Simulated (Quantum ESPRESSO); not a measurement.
# Al2Te2, 1 layer, stepped through biaxial strain, part 4 of 7

Aim: how the results for Al2Te2, 1 layer change with biaxial strain.

Quantum ESPRESSO 7.5; plane-wave DFT, PBE, GBRV ultrasoft pseudopotentials.

So far. Step 2 (Relaxing cell and ions of the reference):  The last row is no step: it is a fresh SCF in the final cell with a new plane-wave basis, -0 meV from the row before. Step 3 (Relaxing the ions, -4 %): The relaxation lowers the energy by 11 meV an atom.

## 6. Bands along a path, -4 %

Bands along a path place the edges.

m0.bands.in

```
&control
  prefix = 'm0.bands'
  outdir = './out'
  pseudo_dir = './pseudo'
  calculation = 'bands'
/
&system
  ibrav = 0
  nat = 4
  ntyp = 2
  ecutwfc = 40
  ecutrho = 200
  occupations = 'smearing'
  smearing = 'fd'
  degauss = 0.002
  nbnd = 15
/
&electrons
  conv_thr = 1e-07
  mixing_beta = 0.4
  electron_maxstep = 120
  mixing_mode = 'plain'
/
ATOMIC_SPECIES
  Te  127.6000  te_pbe_v1.uspp.F.UPF
  Al  26.9815  al_pbe_v1.uspp.F.UPF
CELL_PARAMETERS angstrom
  3.94662386304000 0.00000000000000 0.00000000000000
  -1.97331193152000 3.41787652512000 0.00000000000000
  0.00000000000000 0.00000000000000 19.69683879100000
ATOMIC_POSITIONS crystal
  Te  0.333333333300 0.666666666700 0.365667147600
  Al  0.000000000000 0.000000000000 0.434720926500
  Al  0.000000000000 0.000000000000 0.565279073500
  Te  0.333333333300 0.666666666700 0.634332852400
K_POINTS crystal_b
4
  0.0000000000 0.0000000000 0.0000000000 12
  0.5000000000 0.0000000000 0.0000000000 12
  0.3333333333 0.3333333333 0.0000000000 12
  0.0000000000 0.0000000000 0.0000000000 1
```

Launch:

```sh
$ cp -r out/m0.scf.save out/m0.bands.save
$ cp out/m0.scf.xml out/m0.bands.xml
$ OMP_NUM_THREADS=1 mpirun -n 4 pw.x -nk 4 -in m0.bands.in > m0.bands.out
```

The log of the run:

```text
[banner, memory and clock lines left out]
Program PWSCF v.7.5 starts

          URL

     Atomic positions and unit cell read from directory:
     ./out/m0.bands.save/

     Message from routine setup:
     using ibrav=0 with symmetry is DISCOURAGED, use correct ibrav instead

     G-vector sticks info

     bravais-lattice index     =            0
     lattice parameter (alat)  =       7.4580  a.u.
     unit-cell volume          =    1792.9791 (a.u.)^3
     number of atoms/cell      =            4
     number of atomic types    =            2
     number of electrons       =        18.00
     number of Kohn-Sham states=           15
     kinetic-energy cutoff     =      40.0000  Ry
     charge density cutoff     =     200.0000  Ry
     Exchange-correlation= SLA  PW   PBE  PBE
                           (   1   4   3   4   0   0   0)

     celldm(1)=   7.458038  celldm(2)=   0.000000  celldm(3)=   0.000000
     celldm(4)=   0.000000  celldm(5)=   0.000000  celldm(6)=   0.000000

     crystal axes: (cart. coord. in units of alat)
               a(1) = (   1.000000   0.000000   0.000000 )
               a(2) = (  -0.500000   0.866025   0.000000 )
               a(3) = (   0.000000   0.000000   4.990807 )

     reciprocal axes: (cart. coord. in units 2 pi/alat)
               b(1) = (  1.000000  0.577350 -0.000000 )
               b(2) = (  0.000000  1.154701  0.000000 )
               b(3) = (  0.000000 -0.000000  0.200368 )

     PseudoPot. # 1 for Te read from file:
     ./pseudo/te_pbe_v1.uspp.F.UPF
     Pseudo is Ultrasoft + core correction, Zval =  6.0
     Generated by new atomic code, or converted to UPF format
     Using radial grid of  891 points,  5 beta functions with:
                l(1) =   0
                l(2) =   0
                l(3) =   1
                l(4) =   1
                l(5) =   2
     Q(r) pseudized with  6 coefficients,  rinner =    1.800   1.800   1.800
                                                       1.800   1.800

     PseudoPot. # 2 for Al read from file:
     ./pseudo/al_pbe_v1.uspp.F.UPF
     Pseudo is Ultrasoft + core correction, Zval =  3.0
     Generated by new atomic code, or converted to UPF format
     Using radial grid of  893 points,  3 beta functions with:
                l(1) =   0
                l(2) =   1
                l(3) =   2
     Q(r) pseudized with  8 coefficients,  rinner =    0.900   0.900   0.900
                                                       0.900   0.900

     atomic species   valence    mass     pseudopotential
     Te                6.00   127.60000     Te( 1.00)
     Al                3.00    26.98150     Al( 1.00)

     12 Sym. Ops. (no inversion) found

   Cartesian axes

     site n.     atom                  positions (alat units)
         1        Te     tau(   1) = (  -0.0000000   0.5773503   1.8249742  )
         2        Al     tau(   2) = (   0.0000000   0.0000000   2.1696083  )
         3        Al     tau(   3) = (   0.0000000   0.0000000   2.8211989  )
         4        Te     tau(   4) = (  -0.0000000   0.5773503   3.1658330  )

     number of k points=    37  Fermi-Dirac smearing, width (Ry)=  0.0020
                       cart. coord. in units 2pi/alat
        k(    1) = (   0.0000000   0.0000000   0.0000000), wk =   0.0540541
        k(    2) = (   0.0416667   0.0240563   0.0000000), wk =   0.0540541
        k(    3) = (   0.0833333   0.0481125   0.0000000), wk =   0.0540541
        k(    4) = (   0.1250000   0.0721688   0.0000000), wk =   0.0540541
        k(    5) = (   0.1666667   0.0962250   0.0000000), wk =   0.0540541
        k(    6) = (   0.2083333   0.1202813   0.0000000), wk =   0.0540541
        k(    7) = (   0.2500000   0.1443376   0.0000000), wk =   0.0540541
        k(    8) = (   0.2916667   0.1683938   0.0000000), wk =   0.0540541
        k(    9) = (   0.3333333   0.1924501   0.0000000), wk =   0.0540541
        k(   10) = (   0.3750000   0.2165064   0.0000000), wk =   0.0540541
        k(   11) = (   0.4166667   0.2405626   0.0000000), wk =   0.0540541
        k(   12) = (   0.4583333   0.2646189   0.0000000), wk =   0.0540541
        k(   13) = (   0.5000000   0.2886751   0.0000000), wk =   0.0540541
        k(   14) = (   0.4861111   0.3127314   0.0000000), wk =   0.0540541
        k(   15) = (   0.4722222   0.3367877   0.0000000), wk =   0.0540541
        k(   16) = (   0.4583333   0.3608439   0.0000000), wk =   0.0540541
        k(   17) = (   0.4444444   0.3849002   0.0000000), wk =   0.0540541
        k(   18) = (   0.4305556   0.4089564   0.0000000), wk =   0.0540541
        k(   19) = (   0.4166667   0.4330127   0.0000000), wk =   0.0540541
        k(   20) = (   0.4027778   0.4570690   0.0000000), wk =   0.0540541
        k(   21) = (   0.3888889   0.4811252   0.0000000), wk =   0.0540541
        k(   22) = (   0.3750000   0.5051815   0.0000000), wk =   0.0540541
        k(   23) = (   0.3611111   0.5292377   0.0000000), wk =   0.0540541
        k(   24) = (   0.3472222   0.5532940   0.0000000), wk =   0.0540541
        k(   25) = (   0.3333333   0.5773503   0.0000000), wk =   0.0540541
        k(   26) = (   0.3055556   0.5292377   0.0000000), wk =   0.0540541
        k(   27) = (   0.2777778   0.4811252   0.0000000), wk =   0.0540541
        k(   28) = (   0.2500000   0.4330127   0.0000000), wk =   0.0540541
        k(   29) = (   0.2222222   0.3849002   0.0000000), wk =   0.0540541
        k(   30) = (   0.1944444   0.3367877   0.0000000), wk =   0.0540541
        k(   31) = (   0.1666667   0.2886751   0.0000000), wk =   0.0540541
        k(   32) = (   0.1388889   0.2405626   0.0000000), wk =   0.0540541
        k(   33) = (   0.1111111   0.1924501   0.0000000), wk =   0.0540541
        k(   34) = (   0.0833333   0.1443376   0.0000000), wk =   0.0540541
        k(   35) = (   0.0555556   0.0962250   0.0000000), wk =   0.0540541
        k(   36) = (   0.0277778   0.0481125   0.0000000), wk =   0.0540541
        k(   37) = (   0.0000000   0.0000000   0.0000000), wk =   0.0540541

     Dense  grid:    85655 G-vectors     FFT dimensions: (  36,  36, 180)

     Smooth grid:    61037 G-vectors     FFT dimensions: (  32,  32, 150)

     The potential is recalculated from file :
     ./out/m0.bands.save/charge-density

     negative rho (up, down):  1.367E-04 0.000E+00
     Starting wfcs are   16 randomized atomic wfcs

     Band Structure Calculation
     Davidson diagonalization with overlap

     ethr =  5.56E-10,  avg # of iterations = 51.6

     End of band structure calculation

          k = 0.0000 0.0000 0.0000 (  7689 PWs)   bands (ev):

   -12.6232 -12.5091  -6.1864  -4.1628  -1.3986  -1.0830  -1.0830  -0.9813
    -0.9813   2.1330   2.5161   3.1518   3.1518   3.5251   3.6733

          k = 0.0417 0.0241 0.0000 (  7683 PWs)   bands (ev):

   -12.6072 -12.4936  -6.1728  -4.1510  -1.4373  -1.1948  -1.1456  -1.1189
    -1.0143   2.2530   2.6380   3.0824   3.1933   3.5559   3.7079

          k = 0.0833 0.0481 0.0000 (  7693 PWs)   bands (ev):

   -12.5598 -12.4475  -6.1334  -4.1181  -1.7274  -1.5556  -1.2868  -1.2193
    -1.1071   2.5029   2.6484   3.2042   3.3036   3.5897   3.7926

          k = 0.1250 0.0722 0.0000 (  7695 PWs)   bands (ev):

   -12.4819 -12.3720  -6.0719  -4.0732  -2.2254  -2.0743  -1.3667  -1.2850
    -1.2446   2.3547   2.6879   3.4448   3.5304   3.5854   3.9420

          k = 0.1667 0.0962 0.0000 (  7687 PWs)   bands (ev):

   -12.3757 -12.2690  -5.9965  -4.0428  -2.7685  -2.5955  -1.5405  -1.4086
    -1.2737   2.0122   2.6803   3.5041   3.5695   3.7376   4.1695

          k = 0.2083 0.1203 0.0000 (  7703 PWs)   bands (ev):

   -12.2442 -12.1420  -5.9233  -4.1029  -3.2863  -3.0024  -1.7227  -1.5822
    -1.2780   1.6820   2.5039   3.5541   3.6022   3.6414   4.3301

          k = 0.2500 0.1443 0.0000 (  7701 PWs)   bands (ev):

   -12.0921 -11.9956  -5.8825  -4.3640  -3.7219  -3.1631  -1.8995  -1.7521
    -1.3194   1.3952   2.2643   3.3101   3.5205   3.6527   4.3324

          k = 0.2917 0.1684 0.0000 (  7681 PWs)   bands (ev):

   -11.9261 -11.8365  -5.9198  -4.7699  -4.0130  -3.1215  -2.0611  -1.9082
    -1.4184   1.1743   2.0166   3.0036   3.2880   3.6194   4.4442

          k = 0.3333 0.1925 0.0000 (  7687 PWs)   bands (ev):

   -11.7558 -11.6743  -6.0636  -5.1930  -4.1196  -2.9977  -2.2004  -2.0435
    -1.5837   1.0291   1.7806   2.7432   2.9760   3.5643   4.6973

          k = 0.3750 0.2165 0.0000 (  7665 PWs)   bands (ev):

   -11.5942 -11.5216  -6.2778  -5.5690  -4.0700  -2.8524  -2.3127  -2.1530
    -1.8029   0.9506   1.5665   2.5490   2.6891   3.5060   4.7272

          k = 0.4167 0.2406 0.0000 (  7649 PWs)   bands (ev):

   -11.4581 -11.3939  -6.4899  -5.8633  -3.9367  -2.7193  -2.3949  -2.2334
    -2.0401   0.9167   1.3875   2.4227   2.4710   3.4570   4.6184

          k = 0.4583 0.2646 0.0000 (  7637 PWs)   bands (ev):

   -11.3658 -11.3079  -6.6407  -6.0515  -3.7975  -2.6253  -2.4450  -2.2824
    -2.2378   0.9053   1.2647   2.3380   2.3557   3.4250   4.5264

          k = 0.5000 0.2887 0.0000 (  7622 PWs)   bands (ev):

   -11.3329 -11.2774  -6.6949  -6.1164  -3.7355  -2.5912  -2.4618  -2.3190
    -2.2988   0.9029   1.2205   2.2937   2.3353   3.4139   4.4916

          k = 0.4861 0.3127 0.0000 (  7634 PWs)   bands (ev):

   -11.3300 -11.2747  -6.6907  -6.1115  -3.7345  -2.5985  -2.5091  -2.3351
    -2.3120   0.9358   1.2554   2.3286   2.3587   3.3755   4.5114

          k = 0.4722 0.3368 0.0000 (  7630 PWs)   bands (ev):

   -11.3216 -11.2667  -6.6782  -6.0969  -3.7333  -2.6407  -2.6298  -2.4147
    -2.3013   1.0178   1.3460   2.4344   2.4378   3.2771   4.5622

          k = 0.4583 0.3608 0.0000 (  7622 PWs)   bands (ev):

   -11.3078 -11.2536  -6.6580  -6.0730  -3.7372  -2.7923  -2.7727  -2.4614
    -2.2926   1.1083   1.4608   2.5735   2.6292   3.1558   4.6292

          k = 0.4444 0.3849 0.0000 (  7608 PWs)   bands (ev):

   -11.2893 -11.2361  -6.6308  -6.0406  -3.7586  -2.9821  -2.9612  -2.4636
    -2.2861   1.1648   1.5736   2.7649   2.9009   3.0671   4.7047

          k = 0.4306 0.4090 0.0000 (  7624 PWs)   bands (ev):

   -11.2669 -11.2150  -6.5979  -6.0007  -3.8183  -3.2224  -3.0966  -2.4479
    -2.2826   1.1654   1.6745   2.8413   3.1968   3.2299   4.7883

          k = 0.4167 0.4330 0.0000 (  7610 PWs)   bands (ev):

   -11.2417 -11.1912  -6.5612  -5.9550  -3.9315  -3.4684  -3.1680  -2.4244
    -2.2840   1.1134   1.7647   2.8023   3.5334   3.5577   4.6170

          k = 0.4028 0.4571 0.0000 (  7614 PWs)   bands (ev):

   -11.2150 -11.1661  -6.5231  -5.9060  -4.0842  -3.7042  -3.1776  -2.3972
    -2.2928   1.0261   1.8470   2.7755   3.7381   3.9137   4.6445

          k = 0.3889 0.4811 0.0000 (  7624 PWs)   bands (ev):

   -11.1884 -11.1411  -6.4868  -5.8571  -4.2454  -3.9175  -3.1472  -2.3691
    -2.3114   0.9246   1.9220   2.7710   3.6846   4.2661   4.9627

          k = 0.3750 0.5052 0.0000 (  7624 PWs)   bands (ev):

   -11.1638 -11.1181  -6.4558  -5.8130  -4.3902  -4.0972  -3.0948  -2.3426
    -2.3412   0.8276   1.9874   2.7824   3.5481   4.5200   5.4170

          k = 0.3611 0.5292 0.0000 (  7632 PWs)   bands (ev):

   -11.1435 -11.0991  -6.4333  -5.7789  -4.5024  -4.2329  -3.0341  -2.3802
    -2.3203   0.7492   2.0382   2.8010   3.4216   4.6575   5.8578

          k = 0.3472 0.5533 0.0000 (  7622 PWs)   bands (ev):

   -11.1296 -11.0862  -6.4210  -5.7589  -4.5722  -4.3163  -2.9803  -2.4196
    -2.3050   0.6989   2.0689   2.8182   3.3381   4.7154   6.0924

          k = 0.3333 0.5774 0.0000 (  7620 PWs)   bands (ev):

   -11.1244 -11.0814  -6.4178  -5.7532  -4.5955  -4.3439  -2.9562  -2.4388
    -2.2993   0.6817   2.0782   2.8256   3.3098   4.7286   6.1232

          k = 0.3056 0.5292 0.0000 (  7622 PWs)   bands (ev):

   -11.1487 -11.1039  -6.4179  -5.7578  -4.5099  -4.2476  -3.0676  -2.3432
    -2.3263   0.7488   2.0638   2.7857   3.4062   4.7178   6.0644

          k = 0.2778 0.4811 0.0000 (  7624 PWs)   bands (ev):

   -11.2274 -11.1769  -6.3828  -5.7188  -4.2849  -4.0065  -3.3136  -2.4130
    -2.1280   0.9334   2.0851   2.6672   3.6288   4.7326   5.7239

          k = 0.2500 0.4330 0.0000 (  7610 PWs)   bands (ev):

   -11.3600 -11.3005  -6.2810  -5.5827  -3.9699  -3.6778  -3.5737  -2.5553
    -1.8820   1.1999   2.1977   2.5195   3.8819   4.7161   5.2314

          k = 0.2222 0.3849 0.0000 (  7647 PWs)   bands (ev):

   -11.5344 -11.4642  -6.1230  -5.3359  -3.8207  -3.5532  -3.2964  -2.7332
    -1.6483   1.4981   2.4010   2.4252   4.0622   4.5851   4.7929

          k = 0.1944 0.3368 0.0000 (  7659 PWs)   bands (ev):

   -11.7322 -11.6515  -5.9610  -4.9918  -3.9027  -3.1408  -2.9326  -2.8692
    -1.4571   1.7498   2.4771   2.6572   4.0971   4.4136   4.4203

          k = 0.1667 0.2887 0.0000 (  7669 PWs)   bands (ev):

   -11.9349 -11.8448  -5.8679  -4.5892  -3.8018  -3.0635  -2.7006  -2.4621
    -1.3284   1.9120   2.6967   2.8964   3.9762   4.2282   4.2783

          k = 0.1389 0.2406 0.0000 (  7699 PWs)   bands (ev):

   -12.1270 -12.0291  -5.8749  -4.2224  -3.4869  -3.0740  -2.2662  -2.0564
    -1.2653   2.0554   2.9438   3.0340   3.7448   4.1943   4.2909

          k = 0.1111 0.1925 0.0000 (  7693 PWs)   bands (ev):

   -12.2968 -12.1928  -5.9471  -4.0496  -3.0073  -2.8028  -1.8667  -1.6892
    -1.2533   2.2344   3.0219   3.0777   3.6015   4.1092   4.2428

          k = 0.0833 0.1443 0.0000 (  7705 PWs)   bands (ev):

   -12.4360 -12.3274  -6.0376  -4.0533  -2.4365  -2.2872  -1.5321  -1.3847
    -1.2680   2.4609   2.8606   3.0804   3.5936   3.9570   4.0024

          k = 0.0556 0.0962 0.0000 (  7701 PWs)   bands (ev):

   -12.5389 -12.4272  -6.1164  -4.1047  -1.8594  -1.6997  -1.3022  -1.2651
    -1.1609   2.5953   2.7049   3.0088   3.5412   3.6166   3.8199

          k = 0.0278 0.0481 0.0000 (  7673 PWs)   bands (ev):

   -12.6019 -12.4885  -6.1684  -4.1472  -1.4585  -1.2197  -1.1957  -1.1317
    -1.0261   2.2886   2.6729   3.0513   3.2200   3.5651   3.7180

          k = 0.0000 0.0000 0.0000 (  7689 PWs)   bands (ev):

   -12.6232 -12.5091  -6.1864  -4.1628  -1.3986  -1.0830  -1.0830  -0.9813
    -0.9813   2.1330   2.5161   3.1518   3.1518   3.5251   3.6733

     XML data file, pseudopotentials, collected wavefunctions

                                        0.00s GPU  (     582 calls)
```

Elapsed: 18 s, on 4 MPI ranks of Arm Neoverse V1, shared host; peak memory 0.37 GiB; 71 s of CPU time.

Band numbers count within the set of bands kept for display. The electronic bands at the labelled points (eV, zero at the highest filled level of the SCF mesh; v1 is the highest filled band, c1 the lowest empty one):

```csv
point,v4,v3,v2,v1,c1,c2,c3,c4
Γ,-0.10,-0.10,0.00,0.00,3.11,3.50,4.13,4.13
halfway,-2.18,-0.92,-0.77,-0.34,2.38,3.25,4.29,4.50
M,-1.61,-1.48,-1.34,-1.32,1.88,2.20,3.28,3.32
halfway,-2.49,-2.19,-1.44,-1.30,2.09,2.75,3.78,4.51
K,-3.36,-1.97,-1.46,-1.32,1.66,3.06,3.81,4.29
halfway,-2.08,-1.72,-1.48,-0.35,2.89,3.68,3.88,4.96
Γ,-0.10,-0.10,0.00,0.00,3.11,3.50,4.13,4.13
```

Along this path the valence top lies at Γ and the conduction bottom at K.

(Part 4 of 7 ends here.)

[Logs are printed without paths, hosts, clocks, repeated set-up lines and the standing remarks that a program may print on its own settings, such as how far it seeks lower states.]

[Hosts, paths, dates, database ids (printed as entryN), source tags and the programs' standing remarks are cut or masked in the printed files.]

[Maps of the electrostatic potential energy from the unnamed code leave out the sawtooth potential of an applied field or a dipole correction, so their vacuum need not be flat; planar profiles and work functions include it.]
